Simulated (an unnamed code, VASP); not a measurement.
# GaGeHPb in two plane-wave programs, part 2 of 2

Wanted: the spread between two codes on one cell, functional and k mesh. The cell is generated by rule, not measured, and may not be a known phase. The two relaxations start from unlike cells of this crystal (the structure described is the unnamed code's start), so only their ends are compared.

VASP 6.6.1 and the unnamed code.

So far: The structure; VASP: relaxation of cell and atoms, PBEsol.

The structure was built from a prototype and need not be the compound's stable phase.

## 3. The unnamed code: relaxation of cell and atoms, PBEsol

Level of this step: the unnamed code beside VASP: Kohn-Sham DFT, plane waves, PBEsol (unnamed code).

The unnamed code runs on its default PAW (the set named soft_2) files.

Its own start cell and the same functional, mesh and smearing now go to the unnamed code, which takes its cutoff from its data sets.

input.yaml

```yaml
crystal:
  lattice:
    - [3.8317, 0.0, 0.0]
    - [-1.91585, 3.31835, 0.0]
    - [0.0, 0.0, 4.43042]
  atoms:
    - { symbol: Pb, position: [0.3333333333, 0.6666666667, 0.0] }
    - { symbol: Ga, position: [0.0, 0.0, 0.5652] }
    - { symbol: Ge, position: [0.6666666667, 0.3333333333, 0.4243] }
    - { symbol: H, position: [0.0, 0.0, 0.9293] }
kpoints:
  mp_grid: { grid: [6, 6, 4] }
hamiltonian:
  xc: pbesol
scf:
  occupations: { method: gaussian, width: 0.1 }
output:
  forces: true
  stress: true
  eigenvalues: true
relax:
  adjacent_minimum: "off"
  f_tol: 0.05
  max_steps: 80
  cell: { stress_tol: 0.5 }
```

Command:

```bash
> dft run input.yaml --threads 8 --pin off --max-ram 14336MiB --backend cpu --events-out ev --progress --plain --runs-dir out
```

Numbers of over 12 decimals in the logs are rounded to 6 here.

The log of the run:

```text
The last accepted step is kept in <dir> (removed where the run ends without a failure and the disk answers)
Engine: dft, x86_64-unknown-linux-gnu
Pseudopotentials: kind: paw
Pseudopotential: Pb, paw, valence charge 14, recommended cutoff 420 eV (normal), Pb.paw
Pseudopotential: Ga, paw, valence charge 13, recommended cutoff 420 eV (normal), Ga.paw
Pseudopotential: Ge, paw, valence charge 14, recommended cutoff 420 eV (normal), Ge.paw
Pseudopotential: H, paw, valence charge 1, recommended cutoff 420 eV (normal), H.paw
Functional definition: PBEsol
  exchange = pbesol_x
  correlation = pbesol_c
Crystal: 4 atoms, lattice volume = 56.332 Å³
Basis set: ecut = 420 eV, 1119 PW (Γ), exchange–correlation on 54×54×60 points (8 copies of the dense FFT grid, shifted against one another)
Bands: 26, of which v1, the nominal top of the filled ones, is band 21 counted from 1 (20 counted from 0)
Symmetry: 6 space group operations
Space group: P3m1 (ITA 156), of the structure as read, at distance tolerance 3.8e-5 Å
k-points: 24 of 144 (time reversal used)
Non-local potential: Pb, projectors of the file, l = 0: 2, l = 1: 2, l = 2: 2, l = 3: 2
Non-local potential: Ga, projectors of the file, l = 0: 2, l = 1: 2, l = 2: 3, l = 3: 1
Non-local potential: Ge, projectors of the file, l = 0: 2, l = 1: 2, l = 2: 3, l = 3: 1
Non-local potential: H, projectors of the file, l = 0: 2, l = 1: 1
PAW form: soft (Blöchl's): semilocal exchange-correlation on the pseudo side does not see the compensation charge
PAW frozen core: Pb, regenerated for the run's functional, and the local potential with it (the file was generated under x = pbe(κ = 0.804, μ = 0.219515), c = pbe(β = 0.066725))
PAW frozen core: Ga, regenerated for the run's functional, and the local potential with it (the file was generated under x = pbe(κ = 0.804, μ = 0.219515), c = pbe(β = 0.066725))
PAW frozen core: Ge, regenerated for the run's functional, and the local potential with it (the file was generated under x = pbe(κ = 0.804, μ = 0.219515), c = pbe(β = 0.066725))
PAW one-centre angular grid: Pb, 590 points (default); XC on 64 Gauss nodes
PAW one-centre angular grid: Ga, 590 points (default); XC on 64 Gauss nodes
PAW one-centre angular grid: Ge, 590 points (default); XC on 64 Gauss nodes
PAW one-centre angular grid: H, 110 points (default); XC on 64 Gauss nodes
Initial density: superposition of atomic densities (neutral atoms: chi_scale 0, normalization atom), corrected by the library's trained network
Initial wavefunctions: pseudopotential atomic-orbital guess
Functional: x = pbesol(κ = 0.804, μ = 0.123457), c = pbesol(β = 0.046)
SCF iter   1: F=—  HF=-19765.305165 eV  |F-HF|=—  |Δ(HF+E_count)|=         —  Δρ=3.43e-3  dr2=6.41e-3  ethr=1.77e-3  ⟨swp⟩=6.2  Hψ=2816  notcnv=0
preconditioner: auto → Resta (q_TF=auto, 2.598 Å⁻¹)  ε∞=3.8  [insulator: Δε(μ)=0.223 eV  Ē_g=19.262 eV  σ=0.100 eV  W_gap=0.64  n_scr=20 (ndim 8)  ℏωp=32.1 eV  f_vac=0.000  D(μ)=0.29/eV (n_scr^D=0)  ε∞_Penn≈3.8]
SCF iter   2: F=—  HF=-19765.300210 eV  |F-HF|=—  |Δ(HF+E_count)|=   4.95e-3  Δρ=1.94e-3  dr2=1.95e-3  ethr=1.53e-5  ⟨swp⟩=2.1  Hψ=1193  notcnv=0
SCF iter   3: F=—  HF=-19765.299809 eV  |F-HF|=—  |Δ(HF+E_count)|=   4.01e-4  Δρ=4.69e-4  dr2=9.40e-5  ethr=4.63e-6  ⟨swp⟩=2.0  Hψ=1108  notcnv=0
SCF iter   4: F=—  HF=-19765.299758 eV  |F-HF|=—  |Δ(HF+E_count)|=   5.09e-5  Δρ=2.36e-4  dr2=2.34e-5  ethr=2.24e-7  ⟨swp⟩=2.0  Hψ=1111  notcnv=0
SCF iter   5: F=—  HF=-19765.299750 eV  |F-HF|=—  |Δ(HF+E_count)|=   8.30e-6  Δρ=7.02e-5  dr2=2.90e-6  ethr=5.57e-8  ⟨swp⟩=2.2  Hψ=959  notcnv=0
SCF iter   6: F=—  HF=-19765.299749 eV  |F-HF|=—  |Δ(HF+E_count)|=   7.14e-7  Δρ=2.97e-5  dr2=3.98e-7  ethr=6.92e-9  ⟨swp⟩=2.2  Hψ=1016  notcnv=0
SCF iter   7: F=-19765.299749 eV  HF=-19765.299749 eV  |F-HF|=9.91e-9  |Δ(HF+E_count)|=   8.51e-8  Δρ=6.38e-6  dr2=2.13e-8  ethr=2.38e-10  ⟨swp⟩=8.3  Hψ=3048  notcnv=0
SCF 1 converged in 7 iterations: F = -19765.299749 eV  dr2 = 2.13e-8
  greatest PAW one-centre occupation: 0.998 electrons in one spin orbital (limit 2), on the Ge atom at site 2 (counted from 0), in its partial waves of l = 2
relax step   1: F+E_penalty+E_count = -19765.29974896 eV  Δ(F+E_penalty+E_count) = +0.000e0 eV  max|allowed force component| = 6.997e-1 eV/Å  Δτ_max = 0.0000 Å  P = +30.664 GPa  Ω = 56.332 Å³  (7 SCF iters, dr2 threshold 1.00e-7 eV, accepted)
[...]
relax step   4: F+E_penalty+E_count = -19766.57084639 eV  Δ(F+E_penalty+E_count) = -2.528e-2 eV  max|allowed force component| = 9.538e-2 eV/Å  Δτ_max = 0.0051 Å  P = +0.493 GPa  Ω = 72.223 Å³  energy of the carried Pulay correction = -6.362e-3 eV  (6 SCF iters, dr2 threshold 4.00e-7 eV, accepted)
[...]
relax step   5: F+E_penalty+E_count = -19766.57263848 eV  Δ(F+E_penalty+E_count) = -1.792e-3 eV  max|allowed force component| = 8.426e-2 eV/Å  Δτ_max = 0.0235 Å  P = -0.010 GPa  Ω = 72.751 Å³  energy of the carried Pulay correction = -6.547e-3 eV  (5 SCF iters, dr2 threshold 4.00e-7 eV, accepted)
[...]
relax step   6: F+E_penalty+E_count = -19766.57320337 eV  Δ(F+E_penalty+E_count) = -5.649e-4 eV  max|allowed force component| = 7.223e-3 eV/Å  Δτ_max = 0.0087 Å  P = +0.002 GPa  Ω = 72.714 Å³  energy of the carried Pulay correction = -6.534e-3 eV  (4 SCF iters, dr2 threshold 4.00e-7 eV, accepted)
[...]
relax step   7: F+E_penalty+E_count = -19766.59028123 eV  Δ(F+E_penalty+E_count) = -1.708e-2 eV  max|allowed force component| = 6.145e-3 eV/Å  Δτ_max = 0.0000 Å  P = +0.389 GPa  Ω = 72.714 Å³  stress off target by 4.20e-1 GPa  SCF on the basis re-selected at this cell (its energy is not comparable with the rows above)  (7 SCF iters)
basis re-selected at this cell: Δ(F+E_penalty+E_count) = -1.708e-2 eV, ΔP = +0.388 GPa vs the last step (what re-selecting the basis moved, of the pressure what is left beyond the Pulay correction that the steps carried, after the strain that the cell walked since its last selection, with what the two solves' SCF thresholds leave and, on support functions, any second-order correction that the steps lacked; it is no measure of the basis error at this ecutwfc). The dense FFT grid was sized anew with the basis: this SCF ran on 30×30×32 points, the steps before it on 27×27×30, so part of this shift can come from that change (see relax.cell in the input reference). [rest of the remark cut]
SCF converged after 7 iterations
Free energy (F): -19766.590281 eV
Harris-Foulkes:  -19766.590281 eV  (|F-HF|=7.68e-10)
Internal energy: -19766.587921 eV  (E = F + TS)
E sigma→0 (E₀):  -19766.589101 eV
Entropy (-TS):   -0.002360 eV (-0.590 meV/atom)
Fermi energy:    9.660374 eV
--- Per-component energies (eV) ---
  E_band       = -214.615014
  E_kinetic    = 528.692961
  E_local      = -5369.372222  (includes V_loc(G=0)·N_el)
  E_nonlocal   = 1197.128954
  E_hartree    = 2375.579968
  E_xc         = -372.107544
  E_vxc        = -267.940853  (∫ρ·V_xc dr)
  E_paw        = -14181.164682  (= ΣΔE_a)
  E_vpaw       = -1054.284017  (= ΣTr[D̂ρ^β])
  E_aug_tail   = -0.000854  (compensation charges beyond the density's cutoff)
  E_ewald      = -3947.187533
  E_core_change = 1.843031  (= ΣΔE_core)
  E_smearing   = -0.002360  (= −TS)
  E_closure    = -0.000000  (closes the sum)
  Σ components = -19766.590281   (vs F -19766.590281, Δ=0.00e0)
--- Forces (eV/Å), atoms counted from 1 ---
  atom   1  Pb     0.00000000    -0.00000000     0.00109677
  atom   2  Ga     0.00000000    -0.00000000    -0.00423053
  atom   3  Ge     0.00000000     0.00000000    -0.00300777
  atom   4  H     -0.00000000    -0.00000000     0.00614627
  max |Σ_I F_I| component: 4.74e-6 eV/Å
--- Stress (GPa, compression-positive) ---
        0.419616      -0.000000      -0.000000
       -0.000000       0.419616      -0.000000
       -0.000000      -0.000000       0.328758
  P = ⅓ Tr σ = 0.3893 GPa (3.893 kbar)
--- Band table (eV; the first three rows and the last of 24) ---
  k-point 0: bands = [... 17 lower, 5.0097, 8.9416, 9.4763, 9.4763, 10.6876, 10.6876, 10.7614, 15.1536, ... 1 higher]
  k-point 1: bands = [... 17 lower, 6.6766, 9.4237, 9.5203, 9.5203, 10.8022, 11.1655, 11.1655, 13.8869, ... 1 higher]
  k-point 2: bands = [... 17 lower, 7.6692, 9.5724, 9.5724, 10.0162, 11.1502, 12.1136, 12.1136, 12.4055, ... 1 higher]
  k-point 23: bands = [... 17 lower, 2.6771, 4.4231, 5.2858, 6.4177, 13.9215, 14.1932, 14.8639, 15.0867, ... 1 higher]
--- Relaxed structure (6 steps of the walk, 6 accepted, 1 SCFs on fresh bases) ---
  F+E_penalty+E_count = -19766.59028123 eV   max|allowed force component| = 6.145e-3 eV/Å   (the final SCF, on the basis selected at the relaxed cell)
  cell:  # Å, volume = 72.7140 Å³
    - [4.203286, 0, 0]
    - [-2.101643, 3.640153, 0]
    - [0, 0, 4.752358]
  atoms:
    - { symbol: Pb, position: [0.333333, 0.666667, 0.010208] }
    - { symbol: Ga, position: [0, 0, 0.560173] }
    - { symbol: Ge, position: [0.666667, 0.333333, 0.422920] }
    - { symbol: H, position: [0, 0, 0.925500] }
```

Wall time 4.4 s (8 threads of AMD EPYC 7R13 (Zen 3), shared host); peak memory 0.57 GiB.

## 4. Comparison

Known differences besides the potentials themselves: the cutoff is 420 eV in the unnamed code and 500 eV in VASP; the unnamed code makes its cores anew for this functional, VASP keeps those of its PBE data sets; the unnamed code adds a Pulay correction to the stress that steers its cell, VASP none. Total energies have different zeros and are not compared.

Both answers:

```csv
quantity,unnamed code,VASP,difference
volume (Å³),72.71,73.07,-0.49 %
"edge a after relaxation, in the typed setting (Å)",4.203,4.211,-0.17 %
"edge c after relaxation, in the typed setting (Å)",4.752,4.759,-0.14 %
```

## 5. Outcome

| Item | Value |
| --- | --- |
| difference in volume (relaxation of cell and atoms, PBEsol) | -0.49 % |

In words: The difference in volume is -0.49 % (relaxation of cell and atoms, PBEsol), within the 1.2 % picked in this series as the mark of a large difference, as far as the stopping tolerances let one tell. How closely two codes agree says nothing of how well the functional describes the real material.

[Lines on the potential files, build, host, timing and source positions are cut from VASP's logs without a mark.]

[Logs are printed without paths, hosts, clocks, repeated set-up lines and the standing remarks that a program may print on its own settings, such as how far it seeks lower states.]

[Hosts, paths, dates, database ids (printed as entryN), source tags and the programs' standing remarks are cut or masked in the printed files.]

[VASP runs that did not converge can be left out without a line of their own.]
